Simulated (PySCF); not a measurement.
Gas-phase reaction: AlH + C3H8 + HNC ⇌ Al(CH3)2NH2 + C2H2 (acetylene)

Method: PySCF energies plus ideal-gas RRHO corrections (1 bar). † marks an energy on the PBE0/def2-TZVP geometry and frequencies. MP2 and CCSD(T) freeze the core. All species are closed-shell singlets. B3LYP is the form with VWN-RPA correlation. Al(CH3)2NH2: computed as isolated molecules; such fragments, hydroxides, amides, oligomers or adducts are transient or little studied in the gas. MP2 isn't extrapolated to the basis-set limit. CCSD(T) isn't extrapolated to the basis-set limit.

MP2/def2-SVP† gives ΔH°(298 K) = -208 kJ.

Question: What do MP2/def2-TZVPP†, B3LYP/def2-TZVP†, CCSD(T)/def2-SVP† give?

Answer: MP2/def2-TZVPP†: -260 kJ; B3LYP/def2-TZVP†: -222 kJ; CCSD(T)/def2-SVP†: -171 kJ. For scale, ΔH°(298 K) is -208 kJ at this level, -224 kJ at ωB97M-V/def2-TZVP†, and runs from -262 to -130 kJ over the 18 levels computed.
